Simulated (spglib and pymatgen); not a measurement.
Er4TaV7B24: one structure

Er₄TaV₇B₂₄: monoclinic, a = 8.8976 Å, b = 3.3330 Å, c = 11.2396 Å, α = 90.00°, β = 90.02°, γ = 90.00°.

Give the spacings of the planes (-1 2 0) and (100) and the angle between them.

d(-1 2 0) = 1.638 Å, d(100) = 8.898 Å, angle between normals 100.6°; both lie in the zone [0 0 -1].

Give the spacings of the planes (101) and (1 1 -2) and the angle between them.

d(101) = 6.975 Å, d(1 1 -2) = 2.729 Å, angle between normals 93.5°; both lie in the zone [-1 3 1].

Give the spacings of the planes (100) and (120) and the angle between them.

d(100) = 8.898 Å, d(120) = 1.638 Å, angle between normals 79.4°; both lie in the zone [001].

Coordinates from mp-1225684 of the Materials Project (computed, not measured). By spglib and pymatgen, symprec 0.01 Å.
